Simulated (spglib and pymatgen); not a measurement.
Space group Pmc2₁ (No. 26); a = 4.7142 Å, b = 9.1865 Å, c = 7.8610 Å, α = β = γ = 90.00°

| atom | site | symmetry | x | y | z |
|---|---|---|---|---|---|
| Na | 2b | m.. | 0.5000 | 0.4202 | 0.4494 |
| Na | 2a | m.. | 0.0000 | 0.3313 | 0.1316 |
| Yb | 2a | m.. | 0.0000 | 0.0555 | 0.5003 |
| Cd | 2b | m.. | 0.5000 | 0.1852 | 0.8398 |
| Sb | 2b | m.. | 0.5000 | 0.1200 | 0.2161 |
| Sb | 2a | m.. | 0.0000 | 0.6582 | 0.2303 |

Question: Generate every atomic position in the conventional cell.

Answer: 12 atoms, in fractional coordinates:

```csv
atom,x,y,z
Na,0.5000,0.4202,0.4494
Na,0.5000,0.5798,0.9494
Na,0.0000,0.3313,0.1316
Na,0.0000,0.6687,0.6316
Yb,0.0000,0.0555,0.5003
Yb,0.0000,0.9445,0.0003
Cd,0.5000,0.1852,0.8398
Cd,0.5000,0.8148,0.3398
Sb,0.5000,0.1200,0.2161
Sb,0.5000,0.8800,0.7161
Sb,0.0000,0.3418,0.7303
Sb,0.0000,0.6582,0.2303
```

The structure is the DFT-relaxed one (GGA, GGA+U or r2SCAN) of Materials Project entry mp-1102129. By spglib and pymatgen, symprec 0.01 Å.
